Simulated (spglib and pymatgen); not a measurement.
Space group I4/mmm (No. 139); a = b = 3.8775 Å, c = 21.6760 Å, α = β = γ = 90.00°

| atom | site | symmetry | x | y | z |
|---|---|---|---|---|---|
| Ca | 2a | 4/mmm | 0.0000 | 0.0000 | 0.0000 |
| Ca | 4e | 4mm | 0.0000 | 0.0000 | 0.1471 |
| Cu | 4e | 4mm | 0.0000 | 0.0000 | 0.4291 |
| Cl | 4e | 4mm | 0.0000 | 0.0000 | 0.2985 |
| O | 8g | 2mm. | 0.0000 | 0.5000 | 0.0749 |

All Ca atoms are moved by 0.15 Å along [111], the rest is kept.

Problem. Which space group has the crystal after this change?

Solution. Monoclinic, point group m (order 2, from 16), Pearson symbol mS22. Geometry alone; nothing is said of energy. Sites in one of the equivalent settings:

Space group Cm (No. 8); a = 5.484 Å, b = 5.484 Å, c = 11.179 Å, α = 90.00°, β = 104.20°, γ = 90.00°

```
atom  site  symmetry       x       y       z
----  ----  --------  ------  ------  ------
Ca      2a         m  0.0000  0.0000  0.0134
Ca      2a         m  0.1471  0.0000  0.3076
Ca      2a         m  0.3529  0.5000  0.7193
Cu      2a         m  0.4291  0.0000  0.8583
Cu      2a         m  0.0709  0.5000  0.1417
Cl      2a         m  0.2985  0.0000  0.5970
Cl      2a         m  0.2015  0.5000  0.4030
O       4b         1  0.1751  0.2500  0.8501
O       4b         1  0.3249  0.2500  0.1499
```

The structure is the DFT-relaxed one (GGA, GGA+U or r2SCAN) of Materials Project entry mp-23095. Worked out with spglib and pymatgen to 0.01 Å.
